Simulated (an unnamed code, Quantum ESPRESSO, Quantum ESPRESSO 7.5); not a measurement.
# Ga2O2, 1 layer: biaxial strain by an ASE script

Wanted: deformation of the bands of Ga2O2, 1 layer, driven from Python.

Main program and level: Quantum ESPRESSO 7.5; plane-wave DFT, PBE, GBRV ultrasoft pseudopotentials (geometry by the unnamed code with PAW datasets; geometry under PBE).

## (1) Set-up

The cell holds 4 atoms: 2 O and 2 Ga. Its edges and angles: a = 2.980 Å, b = 2.980 Å, c = 19.100 Å, α = 90.0°, β = 90.0°, γ = 120.0°. It derives from Ga2O2. Vacuum lies along c.

## (2) Relaxation with the unnamed code

The geometry comes first, from a plane-wave PAW code, so that the later runs on this slab share one structure.

File input.yaml:

```yaml
crystal:
  lattice:
    - [2.9796, 0.0, 0.0]
    - [-1.4898, 2.5804092931, 0.0]
    - [0.0, 0.0, 19.0998328591]
  atoms:
    - { symbol: O, position: [0.3333333333, 0.6666666667, 0.3926735933] }
    - { symbol: Ga, position: [0.0, 0.0, 0.4361250955] }
    - { symbol: Ga, position: [0.0, 0.0, 0.5638749045] }
    - { symbol: O, position: [0.3333333333, 0.6666666667, 0.6073264067] }
kpoints:
  mp_grid: { grid: [12, 12, 1] }
hamiltonian:
  xc: pbe
scf:
  occupations: { method: fermi_dirac, width: 0.05 }
  convergence: { dr2_threshold: 1.0e-08 }
efield:
  axis: 3
  dipole_correction: true
  ramp_position: 0.97
  ramp_width: 0.04
relax:
  f_tol: 0.01
  cell: { fix: [c, alpha, beta] }
output:
  write_potential: true
  write_density: true
  volumetric_format: npy
```

On the command line:

```console
$ dft run input.yaml --threads 4 --pin off --max-ram 8192MiB --backend cpu --events-out ev --progress --plain --runs-dir out
```

Numbers of over 12 decimals in the logs are rounded to 6 here.

The log of the run:

```text
Warning: relax.cell: scf.convergence.dr2_threshold = 1e-8 eV is looser than the 4e-10 eV advised for a relaxation that steers and ends on the stress (1e-10 eV for each atom of the cell: 4). What an SCF threshold leaves in a stress goes as its square root, and in the free energy as the threshold itself, and one threshold admits the most on a small cell: [figures from the program's tests cut] Set scf.convergence.dr2_threshold to 4e-10 eV or tighter. The threshold is an SCF's pass mark: one that does not reach it within its budget of iterations ends unconverged, or closes short of it on a stop that the run arms, and scf.convergence.dr2_threshold's page says what that costs each kind of run
Engine: dft, aarch64-unknown-linux-gnu
Pseudopotentials: kind: paw
Pseudopotential: O, paw, valence charge 6, recommended cutoff 420 eV (normal), O.paw
Pseudopotential: Ga, paw, valence charge 13, recommended cutoff 420 eV (normal), Ga.paw
Functional definition: PBE
  parameter kappa = 0.804
  parameter beta = 0.066725
  exchange = pbe_x(kappa = kappa, mu = beta*pi^2/3)
  correlation = pbe_c(beta = beta)
Crystal: 4 atoms, lattice volume = 146.851 Å³
Basis set: ecut = 420 eV, 2811 PW (Γ), exchange–correlation on 40×40×256 points (8 copies of the dense FFT grid, shifted against one another)
Bands: 23, of which v1, the nominal top of the filled ones, is band 19 counted from 1 (18 counted from 0)
Symmetry: 6 space group operations
k-points: 19 of 144 (time reversal used)
Non-local potential: O, projectors of the file, l = 0: 2, l = 1: 2, l = 2: 1
Non-local potential: Ga, projectors of the file, l = 0: 2, l = 1: 2, l = 2: 3, l = 3: 1
PAW form: soft (Blöchl's): semilocal exchange-correlation on the pseudo side does not see the compensation charge
PAW one-centre angular grid: O, 110 points (default); XC on 64 Gauss nodes
PAW one-centre angular grid: Ga, 590 points (default); XC on 64 Gauss nodes
Initial density: superposition of atomic densities (neutral atoms: chi_scale 0, normalization atom), corrected by the library's trained network
Initial wavefunctions: pseudopotential atomic-orbital guess
Functional: x = pbe(κ = 0.804, μ = 0.219515), c = pbe(β = 0.066725)
SCF iter   1: F=—  HF=-8701.513686 eV  |F-HF|=—  |Δ(HF+E_count)|=         —  Δρ=4.26e-3  dr2=2.88e-2  ethr=1.77e-3  p=0.000 e·Å  D=8.36e-5 V/Å  ΔV_dip=-0.00 eV  dr2_dipole=4.14e-8  V_vac-E_F(+/−)=6.44/6.44 eV  ⟨swp⟩=7.3  Hψ=2355  notcnv=0
efield: sawtooth ramp at fractional position 0.9700 (set: `efield.ramp_position`, or a place that a band, a saddle search or an elastic batch's reference lends), width 0.0400; the density the first Hamiltonian is built on has a dipole p = 0.000 e·Å; the dipole correction subtracts the counter field D = 8.36e-5 V/Å, which shifts the + side's vacuum level by -0.00 eV against the − side's; the planar-averaged density in the ramp window peaks in size at 2.8e-5 e/Å³
preconditioner: auto → none  [insulator: Δε(μ)=2.368 eV  Ē_g=16.418 eV  σ=0.050 eV  W_gap=1.00  n_scr=12 (ndim 8)  ℏωp=18.9 eV  f_vac=0.649  D(μ)=0.00/eV (n_scr^D=0)  ε∞_Penn≈2.3]
SCF iter   2: F=—  HF=-8701.515345 eV  |F-HF|=—  |Δ(HF+E_count)|=   1.66e-3  Δρ=4.05e-3  dr2=3.01e-2  ethr=7.57e-5  p=-0.000 e·Å  D=-7.61e-5 V/Å  ΔV_dip=0.00 eV  dr2_dipole=3.61e-7  V_vac-E_F(+/−)=6.35/6.35 eV  ⟨swp⟩=2.9  Hψ=1075  notcnv=0
SCF iter   3: F=—  HF=-8701.509270 eV  |F-HF|=—  |Δ(HF+E_count)|=   6.08e-3  Δρ=8.62e-4  dr2=7.89e-4  ethr=7.57e-5  p=0.000 e·Å  D=1.66e-4 V/Å  ΔV_dip=-0.00 eV  dr2_dipole=4.44e-7  V_vac-E_F(+/−)=6.42/6.42 eV  ⟨swp⟩=2.1  Hψ=645  notcnv=0
SCF iter   4: F=—  HF=-8701.509921 eV  |F-HF|=—  |Δ(HF+E_count)|=   6.51e-4  Δρ=1.71e-4  dr2=8.57e-5  ethr=2.08e-6  p=-0.001 e·Å  D=-6.62e-4 V/Å  ΔV_dip=0.01 eV  dr2_dipole=1.16e-5  V_vac-E_F(+/−)=6.40/6.39 eV  ⟨swp⟩=2.9  Hψ=866  notcnv=0
SCF iter   5: F=—  HF=-8701.510089 eV  |F-HF|=—  |Δ(HF+E_count)|=   1.68e-4  Δρ=2.21e-4  dr2=2.00e-4  ethr=2.26e-7  p=0.001 e·Å  D=1.43e-3 V/Å  ΔV_dip=-0.03 eV  dr2_dipole=5.12e-5  V_vac-E_F(+/−)=6.39/6.42 eV  ⟨swp⟩=3.2  Hψ=927  notcnv=0
SCF iter   6: F=—  HF=-8701.510068 eV  |F-HF|=—  |Δ(HF+E_count)|=   2.05e-5  Δρ=3.97e-5  dr2=1.97e-6  ethr=2.26e-7  p=-0.000 e·Å  D=-1.09e-5 V/Å  ΔV_dip=0.00 eV  dr2_dipole=1.59e-8  V_vac-E_F(+/−)=6.41/6.41 eV  ⟨swp⟩=1.9  Hψ=486  notcnv=0
SCF iter   7: F=—  HF=-8701.510079 eV  |F-HF|=—  |Δ(HF+E_count)|=   1.05e-5  Δρ=1.64e-5  dr2=2.82e-7  ethr=5.17e-9  p=0.000 e·Å  D=1.11e-5 V/Å  ΔV_dip=-0.00 eV  dr2_dipole=3.51e-12  V_vac-E_F(+/−)=6.41/6.41 eV  ⟨swp⟩=2.4  Hψ=822  notcnv=0
SCF iter   8: F=—  HF=-8701.510079 eV  |F-HF|=—  |Δ(HF+E_count)|=   2.07e-7  Δρ=5.25e-6  dr2=4.83e-8  ethr=7.42e-10  p=0.000 e·Å  D=1.61e-5 V/Å  ΔV_dip=-0.00 eV  dr2_dipole=1.87e-11  V_vac-E_F(+/−)=6.41/6.41 eV  ⟨swp⟩=2.0  Hψ=760  notcnv=0
SCF iter   9: F=-8701.510079 eV  HF=-8701.510079 eV  |F-HF|=3.91e-9  |Δ(HF+E_count)|=   1.14e-8  Δρ=1.58e-6  dr2=2.39e-9  ethr=2.63e-11  p=0.000 e·Å  D=1.43e-5 V/Å  ΔV_dip=-0.00 eV  dr2_dipole=3.39e-11  V_vac-E_F(+/−)=6.41/6.41 eV  ⟨swp⟩=10.0  Hψ=3300  notcnv=0
SCF 1 converged in 9 iterations: F = -8701.510079 eV  dr2 = 2.39e-9
  greatest PAW one-centre occupation: 0.996 electrons in one spin orbital (limit 2), on the Ga atom at site 2 (counted from 0), in its partial waves of l = 2
relax step   1: F+E_penalty+E_count = -8701.51007887 eV  Δ(F+E_penalty+E_count) = +0.000e0 eV  max|allowed force component| = 7.860e-1 eV/Å  Δτ_max = 0.0000 Å  P = +2.639 GPa  Ω = 146.851 Å³  fix = [c, alpha, beta]  reactions: c +0.356 GPa  (9 SCF iters, accepted)
Crystal: 4 atoms, lattice volume = 157.062 Å³
Basis set: ecut = 420 eV, 3051 PW (Γ), exchange–correlation on 40×40×256 points (8 copies of the dense FFT grid, shifted against one another)
Initial density: handed on by an earlier stage of this run
Initial wavefunctions: those handed on with the density
iter 1 solved again at ethr=2.49e-4 eV; its pass at ethr=3.10e-3 eV (dr2=9.45e-2 eV) is discarded
SCF iter   1: F=—  HF=-8701.696861 eV  |F-HF|=—  |Δ(HF+E_count)|=         —  Δρ=6.29e-3  dr2=9.42e-2  ethr=2.49e-4  p=0.000 e·Å  D=1.09e-5 V/Å  ΔV_dip=-0.00 eV  dr2_dipole=2.51e-10  V_vac-E_F(+/−)=6.25/6.25 eV  ⟨swp⟩=1.3  Hψ=3009  notcnv=0
[...]
SCF 3 converged in 8 iterations: F = -8701.672593 eV  dr2 = 1.45e-9
relax step   3: F+E_penalty+E_count = -8701.67259305 eV  Δ(F+E_penalty+E_count) = -1.787e-3 eV  max|allowed force component| = 3.341e-2 eV/Å  Δτ_max = 0.0088 Å  P = +0.046 GPa  Ω = 157.992 Å³  energy of the carried Pulay correction = -1.276e-2 eV  fix = [c, alpha, beta]  reactions: c -0.083 GPa  (8 SCF iters, accepted)
[...]
relax step   4: F+E_penalty+E_count = -8701.67249425 eV  Δ(F+E_penalty+E_count) = +9.880e-5 eV  max|allowed force component| = 2.429e-3 eV/Å  Δτ_max = 0.0008 Å  P = -0.035 GPa  Ω = 158.179 Å³  energy of the carried Pulay correction = -1.296e-2 eV  fix = [c, alpha, beta]  reactions: c -0.110 GPa  (6 SCF iters, accepted)
[...]
relax step   5: F+E_penalty+E_count = -8701.69226759 eV  Δ(F+E_penalty+E_count) = -1.977e-2 eV  max|allowed force component| = 6.997e-3 eV/Å  Δτ_max = 0.0000 Å  P = +0.157 GPa  Ω = 158.179 Å³  fix = [c, alpha, beta]  reactions: c +0.006 GPa  stress off target by 2.33e-1 GPa on what of the cell is left free  SCF on the basis re-selected at this cell (its energy is not comparable with the rows above)  (7 SCF iters)
[...]
relax step   6: F+E_penalty+E_count = -8701.69204677 eV  Δ(F+E_penalty+E_count) = +2.208e-4 eV  max|allowed force component| = 1.849e-3 eV/Å  Δτ_max = 0.0027 Å  P = +0.013 GPa  Ω = 158.804 Å³  energy of the carried Pulay correction = -6.993e-4 eV  fix = [c, alpha, beta]  reactions: c +0.001 GPa  (7 SCF iters, accepted)
iter 1 solved again at ethr=5.58e-8 eV; its pass at ethr=3.10e-3 eV (dr2=2.12e-5 eV) is discarded
SCF iter   1: F=—  HF=-8701.691736 eV  |F-HF|=—  |Δ(HF+E_count)|=         —  Δρ=8.19e-5  dr2=3.21e-7  ethr=5.58e-8  p=0.000 e·Å  D=1.35e-5 V/Å  ΔV_dip=-0.00 eV  dr2_dipole=4.18e-12  V_vac-E_F(+/−)=6.05/6.05 eV  ⟨swp⟩=4.1  Hψ=3755  notcnv=0
efield: sawtooth ramp at fractional position 0.9700 (set: `efield.ramp_position`, or a place that a band, a saddle search or an elastic batch's reference lends), width 0.0400; the density the first Hamiltonian is built on has a dipole p = 0.000 e·Å; the dipole correction subtracts the counter field D = 1.35e-5 V/Å, which shifts the + side's vacuum level by -0.00 eV against the − side's; the planar-averaged density in the ramp window peaks in size at 1.2e-5 e/Å³
preconditioner: auto → none  [insulator: Δε(μ)=1.611 eV  Ē_g=16.132 eV  σ=0.050 eV  W_gap=1.00  n_scr=12 (ndim 8)  ℏωp=18.2 eV  f_vac=0.652  D(μ)=0.00/eV (n_scr^D=0)  ε∞_Penn≈2.3]
SCF iter   2: F=—  HF=-8701.692447 eV  |F-HF|=—  |Δ(HF+E_count)|=   7.11e-4  Δρ=4.10e-5  dr2=1.23e-7  ethr=8.45e-10  p=0.000 e·Å  D=1.19e-5 V/Å  ΔV_dip=-0.00 eV  dr2_dipole=9.11e-12  V_vac-E_F(+/−)=6.05/6.05 eV  ⟨swp⟩=3.0  Hψ=904  notcnv=0
SCF iter   3: F=—  HF=-8701.692715 eV  |F-HF|=—  |Δ(HF+E_count)|=   2.68e-4  Δρ=1.74e-5  dr2=7.41e-8  ethr=3.23e-10  p=0.000 e·Å  D=1.46e-5 V/Å  ΔV_dip=-0.00 eV  dr2_dipole=1.34e-10  V_vac-E_F(+/−)=6.05/6.05 eV  ⟨swp⟩=3.1  Hψ=865  notcnv=0
SCF iter   4: F=—  HF=-8701.692801 eV  |F-HF|=—  |Δ(HF+E_count)|=   8.58e-5  Δρ=2.69e-6  dr2=1.20e-8  ethr=1.95e-10  p=0.000 e·Å  D=7.27e-6 V/Å  ΔV_dip=-0.00 eV  dr2_dipole=7.69e-10  V_vac-E_F(+/−)=6.05/6.05 eV  ⟨swp⟩=3.2  Hψ=870  notcnv=0
SCF iter   5: F=-8701.692806 eV  HF=-8701.692806 eV  |F-HF|=8.55e-7  |Δ(HF+E_count)|=   5.05e-6  Δρ=1.32e-6  dr2=6.31e-9  ethr=2.63e-11  p=0.000 e·Å  D=1.98e-5 V/Å  ΔV_dip=-0.00 eV  dr2_dipole=1.50e-9  V_vac-E_F(+/−)=6.05/6.05 eV  ⟨swp⟩=11.9  Hψ=3268  notcnv=0
SCF 7 converged in 5 iterations: F = -8701.692806 eV  dr2 = 6.31e-9
relax step   7: F+E_penalty+E_count = -8701.69280645 eV  Δ(F+E_penalty+E_count) = -7.597e-4 eV  max|allowed force component| = 1.748e-3 eV/Å  Δτ_max = 0.0000 Å  P = +0.016 GPa  Ω = 158.804 Å³  fix = [c, alpha, beta]  reactions: c +0.000 GPa  stress off target by 2.33e-2 GPa on what of the cell is left free  SCF on the basis re-selected at this cell (its energy is not comparable with the rows above)  (5 SCF iters)
basis re-selected at this cell: Δ(F+E_penalty+E_count) = -7.597e-4 eV, ΔP = +0.002 GPa vs the last step (what re-selecting the basis moved, of the pressure what is left beyond the Pulay correction that the steps carried, after the strain that the cell walked since its last selection, with what the two solves' SCF thresholds leave and, on support functions, any second-order correction that the steps lacked; it is no m [...]
WARN: The output density's exchange-correlation potential varies sharply where the density is thin. Do not read a vacuum level from v_tot or v_xc, or from such a field of the output density. On a cell that repeats whose density bears no net charge and no dipole along the vacuum's axis use v_es (v_loc + v_h of the components); under efield.dipole_correction with no amplitude use v_es + v_field, which holds any externa [...]
SCF converged after 5 iterations
Free energy (F): -8701.692806 eV
Harris-Foulkes:  -8701.692806 eV  (|F-HF|=8.55e-7)
Internal energy: -8701.692806 eV  (E = F + TS)
E sigma→0 (E₀):  -8701.692806 eV
Entropy (-TS):   -0.000000 eV (-0.000 meV/atom)
Fermi energy:    -1.319797 eV
Dipole field:    D = -0.000039 V/Å  (p = -0.000034 e·Å, saw-weighted, corrected)
Work function:   Φ+ = 6.0516 eV   Φ− = 6.0509 eV
Levels:          The Fermi level and band energies are counted from a zero that moves with the ramp; work functions are not
--- Per-component energies (eV) ---
  E_band       = -471.072115
  E_kinetic    = 579.563122
  E_local      = -29917.139437  (includes V_loc(G=0)·N_el)
  E_nonlocal   = 952.749844
  E_hartree    = 14560.904678
  E_xc         = -283.284469
  E_vxc        = -301.344758  (∫ρ·V_xc dr)
  E_paw        = -4301.345859  (= ΣΔE_a)
  E_vpaw       = -906.714953  (= ΣTr[D̂ρ^β])
  E_aug_tail   = 0.004694  (compensation charges beyond the density's cutoff)
  E_efield     = 0.000000  (sawtooth field / dipole correction)
  E_vefield    = 0.000280  (∫n·V_field dr)
  E_ewald      = 9706.854621
  E_smearing   = -0.000000  (= −TS)
  E_closure    = -0.000000  (closes the sum)
  Σ components = -8701.692806   (vs F -8701.692806, Δ=0.00e0)
--- Forces (eV/Å), atoms counted from 1 ---
  atom   1  O     -0.00000000    -0.00000000     0.00102226
  atom   2  Ga     0.00000000    -0.00000000    -0.00174974
  atom   3  Ga     0.00000000    -0.00000000     0.00170111
  atom   4  O      0.00000000    -0.00000000    -0.00098023
  max |Σ_I F_I| component: 6.61e-6 eV/Å
--- Stress (GPa, compression-positive) ---
        0.023313       0.000000      -0.000000
       -0.000000       0.023313      -0.000000
       -0.000000      -0.000000       0.000179
  P = ⅓ Tr σ = 0.0156 GPa (0.156 kbar)
--- Band table (eV; the first three rows and the last of 19) ---
  k-point 0: bands = [... 15 lower, -4.1860, -4.1483, -4.1483, -2.7934, -0.6086, 2.3135, 4.4915, 4.4996]
  k-point 1: bands = [... 15 lower, -4.4969, -4.2641, -4.2201, -2.6521, -0.2099, 2.5830, 4.6171, 4.6412]
  k-point 2: bands = [... 15 lower, -4.9136, -4.4728, -4.4119, -2.4436, 0.6410, 3.1854, 4.9553, 5.0887]
  k-point 18: bands = [... 15 lower, -6.7938, -4.7065, -4.2664, -2.2191, 1.5381, 3.4952, 4.3797, 5.7179]
--- Relaxed structure (5 steps of the walk, 5 accepted, 2 SCFs on fresh bases) ---
  F+E_penalty+E_count = -8701.69280645 eV   max|allowed force component| = 1.748e-3 eV/Å   (the final SCF, on the basis selected at the relaxed cell)
  cell:  # Å, volume = 158.8039 Å³
    - [3.098492, 0.0, 0]
    - [-1.549246, 2.683373, 0]
    - [0, 0, 19.0998328591]
  atoms:
    - { symbol: O, position: [0.333333, 0.666667, 0.396046] }
    - { symbol: Ga, position: [0, -3.700743415524895e-17, 0.434439] }
    - { symbol: Ga, position: [0, -3.7007434155248937e-17, 0.565561] }
    - { symbol: O, position: [0.333333, 0.666667, 0.603954] }
```

It took 10 s on 4 threads of Arm Neoverse V2, shared host; peak memory 0.5 GiB; 39 s of CPU time.

Relaxation path:

```tsv
step	energy less that of the first step (eV)	largest force component (eV/Å)	pressure (GPa)	volume (Å³)
1	0.0000	0.7860	2.64	146.85
2	-0.1607	0.1151	0.48	157.06
3	-0.1625	0.0334	0.05	157.99
4	-0.1624	0.0024	-0.03	158.18
5*	-0.1822	0.0070	0.16	158.18
6	-0.1820	0.0018	0.01	158.80
7*	-0.1827	0.0017	0.02	158.80
```

Relaxation steps marked * repeat the geometry before them on a plane-wave basis chosen anew for their cell, so energy and pressure can jump there.

Forces are held to the 6 operations that the run works with; a distortion that breaks them can't arise in this run.

```tsv
cell as run	before	after	change
a (Å)	2.980	3.098	+4.0 %
b (Å)	2.980	3.098	+4.0 %
```

The atoms that moved most (Å, along periodic axes as changes of fractional coordinates times the final cell, across vacuum about the mean position):

```tsv
atom	dx	dy	dz	length
O1	0.000	0.000	0.064	0.064
O4	0.000	0.000	-0.064	0.064
Ga2	0.000	0.000	-0.032	0.032
Ga3	0.000	0.000	0.032	0.032
```

Final coordinates:

```xyz
4
Lattice="3.0985 0.0000 0.0000 -1.5492 2.6834 0.0000 0.0000 0.0000 19.0998" Properties=species:S:1:pos:R:3
O     0.0000    1.7889    7.5644
Ga    0.0000    0.0000    8.2977
Ga    0.0000    0.0000   10.8021
O     0.0000    1.7889   11.5354
```

Read from the output:

| Property | Result |
| --- | --- |
| free energy | -8701.6928 eV |
| Fermi energy | -1.320 eV |
| gap by band count | 1.611 eV |
| symmetry operations | 6 |
| dipole along the normal | -3.39e-5 e·Å |
| vacuum level at the upper face over a Fermi level inside the gap | 6.052 eV |
| vacuum level at the lower face over a Fermi level inside the gap | 6.051 eV |

(Continued in part 2 of 2.)

[Logs are printed without paths, hosts, clocks, repeated set-up lines and the standing remarks that a program may print on its own settings, such as how far it seeks lower states.]

[Hosts, paths, dates, database ids (printed as entryN), source tags and the programs' standing remarks are cut or masked in the printed files.]

[Maps of the electrostatic potential energy from the unnamed code leave out the sawtooth potential of an applied field or a dipole correction, so their vacuum need not be flat; planar profiles and work functions include it.]
